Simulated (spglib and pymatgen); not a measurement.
# Y$_{2}$Ni$_{12}$As$_{7}$: one structure

Y₂Ni₁₂As₇: hexagonal, a = 9.3526 Å, b = 9.3526 Å, c = 3.8242 Å, α = 90.00°, β = 90.00°, γ = 120.00°.

### Question
Compute d for (212) and (-1 0 1) and their interplanar angle.

### Answer
d(212) = 1.622 Å, d(-1 0 1) = 3.458 Å, angle between normals 56.4°; both lie in the zone [1 -4 1].

### Question
Give the spacings of the planes (2 3 -2) and (-1 1 0) and the angle between them.

### Answer
d(2 3 -2) = 1.333 Å, d(-1 1 0) = 8.100 Å, angle between normals 85.3°; both lie in the zone [225].

### Question
Give the spacings of the planes (212) and (311) and the angle between them.

### Answer
d(212) = 1.622 Å, d(311) = 1.937 Å, angle between normals 27.8°; both lie in the zone [-1 4 -1].

Structure: Materials Project mp-1191314, relaxed with DFT. (spglib and pymatgen; tolerance 0.01 Å.)
